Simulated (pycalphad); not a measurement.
CALPHAD calculation (pycalphad, COST 507 light-alloy database (1999)), 1 atm. The data set is of 1999 and partly superseded. Amounts are mole fractions of atoms. Kinetics are ignored, which matters at the lower temperatures.

Question: Give the equilibrium state of W-1.143Al (wt.%) at 875 K.

Answer: bcc, fraction 0.987, with 0.98 Al wt.%; AL4W, fraction 0.013, with 37.0 Al wt.%.

Question: Give the equilibrium state of W-1.143Al (wt.%) at 2675 K.

Answer: bcc, fraction 0.970, with 0.85 Al wt.%; liquid, fraction 0.030, with 21.4 Al wt.%.

Database names, with the compositions (at.%) that they take in these runs: AL4W: Al 80 W 20.
